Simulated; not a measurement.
Unnamed-code run on I (Cm, 4 atoms in the cell): self-consistent single point.

Method: PBE (plane waves, PAW; the unnamed code).

```
CELL_PARAMETERS angstrom
      2.40218    -3.64590     0.00000
      2.40218     3.64590     0.00000
      0.00000     0.00000     9.81937
ATOMIC_POSITIONS crystal
  I  0.84600 0.84600 0.88809
  I  0.65400 0.65400 0.38300
  I  0.34600 0.34600 0.61700
  I  0.15400 0.15400 0.11700
```

Reference input (self-consistent single point, DFT, PBE, plane waves, default PAW files): basis.ecutwfc = 420 eV; kpoints.mp_grid.grid = 6 6 3; hamiltonian.xc = pbe; hamiltonian.pseudopotentials = {kind: paw} (the program's default PAW files); scf.occupations.method = fermi_dirac; scf.occupations.width = 0.02 eV. This run's input differs from it in these lines:

Input for the unnamed code:
```diff
@@ -14,3 +14,3 @@
 kpoints:
-  mp_grid: { grid: [6, 6, 3] }
+  mp_grid: { grid: [15, 15, 6], shift: [0.5, 0.5, 0.5] }
 hamiltonian:
```

Output, abridged:

```
SCF iter   1: F=—  HF=-30051.463811 eV  |F-HF|=—  |Δ(HF+E_count)|=         —  Δρ=1.23e-3  dr2=2.12e-3  ethr=1.77e-3  ⟨swp⟩=9.7  Hψ=72789  notcnv=0  defer=20
all-band conjugate gradients solve this SCF's bands
preconditioner: auto → Resta (q_TF=auto, 2.337 Å⁻¹)
SCF iter   2: F=—  HF=-30051.464774 eV  |F-HF|=—  |Δ(HF+E_count)|=   9.63e-4  Δρ=6.51e-4  dr2=6.53e-4  ethr=3.12e-6  ⟨swp⟩=2.9  Hψ=33759  notcnv=0  defer=752
   [... lines left out ...]
SCF iter   4: F=—  HF=-30051.465129 eV  |F-HF|=—  |Δ(HF+E_count)|=   1.50e-4  Δρ=5.84e-5  dr2=5.41e-6  ethr=2.18e-7  ⟨swp⟩=2.0  Hψ=19045  notcnv=0  defer=752
SCF iter   5: F=—  HF=-30051.465118 eV  |F-HF|=—  |Δ(HF+E_count)|=   1.13e-5  Δρ=2.67e-5  dr2=2.24e-6  ethr=7.96e-9  ⟨swp⟩=3.0  Hψ=25525  notcnv=0  defer=752
SCF iter   6: F=—  HF=-30051.465118 eV  |F-HF|=—  |Δ(HF+E_count)|=   3.60e-7  Δρ=1.17e-5  dr2=5.76e-7  ethr=3.30e-9  ⟨swp⟩=2.0  Hψ=17605  notcnv=0  defer=752
SCF iter   7: F=-30051.465118 eV  HF=-30051.465118 eV  |F-HF|=9.86e-9  |Δ(HF+E_count)|=   7.85e-9  Δρ=3.08e-6  dr2=2.70e-8  ethr=1.47e-10  ⟨swp⟩=12.0  Hψ=76558  notcnv=0
SCF 1 converged in 7 iterations: F = -30051.465118 eV  dr2 = 2.70e-8
Free energy (F): -30051.465118 eV
Internal energy: -30051.465118 eV  (E = F + TS)
E sigma→0 (E₀):  -30051.465118 eV
Fermi energy:    5.334820 eV
--- Forces (eV/Å), atoms counted from 1 ---
  atom   1  I     -0.31548493     0.00000000    -0.71789042
  atom   2  I      0.13590295     0.00000000    -0.35684641
  atom   3  I     -0.13493675     0.00000000     0.38133677
  atom   4  I      0.31450325     0.00000000     0.69340264
--- Stress (GPa, compression-positive) ---
        0.741467       0.000000       0.452882
        0.000000       1.211661       0.000000
        0.452882       0.000000       1.358484
  P = ⅓ Tr σ = 1.1039 GPa (11.039 kbar)
  The stress holds the Pulay correction. Without it, at fixed plane waves, as pw.x and ABINIT print it: P = 1.0877 GPa
```

The run converged in 7 iterations. Against the reference run the free energy hardly moves (within 1 meV/atom), the pressure stays at 1.10 GPa, the largest force hardly changes (0.783 to 0.784 eV/Å) and the gap on the mesh goes from 1.247 to 1.208 eV.

The starting cell has typed, rounded lattice constants, without a prior relaxation at this level. Its lattice was rescaled by up to half a per cent. One atom was moved a little off its site on purpose. Spin-orbit coupling is off. The unnamed code's pressure includes its estimate of the finite-basis (Pulay) stress. The shifted mesh does not hold Γ, so a gap read on it misses any band edge there.

Cost on one core of a shared machine: roughly 80 s.
